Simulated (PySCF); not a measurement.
**Worked example: entropy of an ideal gas**

Al(Cl)(H)(SH) (AlClH2S), SMILES [SH][AlH][Cl].

Coordinates come from a PBE0-D3(BJ)/def2-TZVP optimisation. One conformer was computed; it need not be the lowest.

PBE0-D3(BJ)/def2-TZVP run with PySCF 2.14.0 gives the harmonic wavenumbers 148, 274, 459, 463, 559, 577, 715, 1995, 2708 cm⁻¹ and the rotational temperatures 0.7898, 0.1065, 0.0938 K. The molar mass is 96.51 g/mol, the symmetry number 1, the spin multiplicity 1.

**Question.** Work out the entropy at 298.15 K and 1 atm in the rigid-rotor, harmonic-oscillator model.

**Answer.** 
Translation (Sackur–Tetrode at 1 atm): S = R[1.5 ln M + 2.5 ln T − 1.16487] = 165.7 J/(mol K).
Rotation: q = (√π/σ) T^1.5/√(θA θB θC) = 103000, S = R[ln q + 3/2] = 108.4 J/(mol K).
Vibration: with u = 1.4388 ν/T, each mode gives R[u/(e^u − 1) − ln(1 − e^−u)]:
```csv
ν (cm⁻¹),modes,u,S (J/(mol K))
148,1,0.71,11.29
274,1,1.32,6.57
459,1,2.21,3.22
463,1,2.23,3.17
559,1,2.70,2.20
577,1,2.78,2.05
715,1,3.45,1.21
1995,1,9.63,0.01
```
The stiffer modes add less than 0.005 each. Sum 29.7 J/(mol K).
Spin: R ln 1 = 0.0 J/(mol K).
Total 303.9 J/(mol K); the program's own thermochemistry gives 303.9. Translation makes up 55 % and vibration 10 %. Anharmonicity, hindered rotation and orbital degeneracy are left out.
